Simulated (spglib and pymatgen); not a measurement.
```cif
data_Ba2Cd2F2Sb2
_chemical_formula_sum 'Ba2 Cd2 Sb2 F2'
_space_group_name_H-M_alt 'P4/nmm :1'
_space_group_IT_number 129
_space_group_name_Hall 'P 4ab 2ab -1ab'
_cell_length_a 4.63263
_cell_length_b 4.63263
_cell_length_c 9.80636
_cell_angle_alpha 90.000
_cell_angle_beta 90.000
_cell_angle_gamma 90.000
loop_
_space_group_symop_operation_xyz
  'x, y, z'
  '-y+1/2, x+1/2, z'
  '-x, -y, z'
  'y+1/2, -x+1/2, z'
  'x+1/2, -y+1/2, -z'
  '-y, -x, -z'
  '-x+1/2, y+1/2, -z'
  'y, x, -z'
  '-x+1/2, -y+1/2, -z'
  'y, -x, -z'
  'x+1/2, y+1/2, -z'
  '-y, x, -z'
  '-x, y, z'
  'y+1/2, x+1/2, z'
  'x, -y, z'
  '-y+1/2, -x+1/2, z'
loop_
_atom_site_label
_atom_site_type_symbol
_atom_site_symmetry_multiplicity
_atom_site_Wyckoff_symbol
_atom_site_fract_x
_atom_site_fract_y
_atom_site_fract_z
_atom_site_occupancy
Ba1 Ba 2 c 0.50000 0.00000 0.35951 1
Cd1 Cd 2 a 0.00000 0.00000 0.00000 1
Sb1 Sb 2 c 0.00000 0.50000 0.18461 1
F1 F 2 b 0.50000 0.50000 0.50000 1
```

### Question
With the formal charges Ba +2, Cd +2, Sb -3, F -1, give the electrostatic site potentials and the Ewald energy per formula unit.

### Answer
Ewald energy -69.53 eV per BaCdSbF (-6709 kJ/mol). Potentials: Ba (2c) -17.44 V, Cd (2a) -13.04 V, Sb (2c) 23.48 V, F (2b) 7.63 V (zero of potential: the cell average). This is the point-charge term alone, without repulsion, polarisation or covalency.

Structure: Materials Project mp-1078693, relaxed with DFT. (spglib and pymatgen; tolerance 0.01 Å.)
